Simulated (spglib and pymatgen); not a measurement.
Space group Cm (No. 8); a = 11.9908 Å, b = 3.6315 Å, c = 6.1647 Å, α = 90.00°, β = 120.10°, γ = 90.00°

```
atom  site  symmetry       x       y       z
----  ----  --------  ------  ------  ------
Co      2a         m  0.2599  0.0000  0.2786
Ni      2a         m  0.4980  0.5000  0.0024
Ni      2a         m  0.2403  0.5000  0.7223
Se      2a         m  0.1233  0.0000  0.4538
Se      2a         m  0.3778  0.5000  0.5360
Se      2a         m  0.3642  0.0000  0.0263
Se      2a         m  0.1364  0.5000  0.9807
```

### Question
Expand the sites to the full conventional cell.

### Answer
14 atoms, in fractional coordinates:

```tsv
atom	x	y	z
Co	0.2599	0.0000	0.2786
Co	0.7599	0.5000	0.2786
Ni	0.4980	0.5000	0.0024
Ni	0.9980	0.0000	0.0024
Ni	0.2403	0.5000	0.7223
Ni	0.7403	0.0000	0.7223
Se	0.1233	0.0000	0.4538
Se	0.6233	0.5000	0.4538
Se	0.3778	0.5000	0.5360
Se	0.8778	0.0000	0.5360
Se	0.3642	0.0000	0.0263
Se	0.8642	0.5000	0.0263
Se	0.1364	0.5000	0.9807
Se	0.6364	0.0000	0.9807
```

Structure: Materials Project mp-1226512, relaxed with DFT. Analysis: spglib and pymatgen, 0.01 Å.
